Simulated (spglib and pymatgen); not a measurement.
Space group Fd-3m, origin choice 1 (No. 227); a = 10.854 Å, b = 10.854 Å, c = 10.854 Å, α = 90.00°, β = 90.00°, γ = 90.00°

| atom | site | symmetry | x | y | z |
|---|---|---|---|---|---|
| Al | 16d | .-3m | 0.6250 | 0.6250 | 0.6250 |
| Hg | 8a | -43m | 0.0000 | 0.0000 | 0.0000 |
| Se | 32e | .3m | 0.3892 | 0.3892 | 0.3892 |

Q: Describe the stacking of atomic layers parallel to (110) and the surface mesh of an ideal cut.

A: Surface mesh 7.675 Å × 10.854 Å, angle 90.0°, area 83.30 Å². The stacking repeats (up to a lateral shift) every 3.837 Å. Layers (atoms within 0.1 Å grouped), per mesh:

```tsv
layer	height (Å)	atoms	gap to next (Å)
1	0.00	Se2	0.22
2	0.22	Al2	0.22
3	0.43	Se2	1.70
4	2.14	Hg2 Al2 Se4	1.70
```

Structure: Materials Project mp-1103510, relaxed with DFT. Analysis: spglib and pymatgen, 0.01 Å.
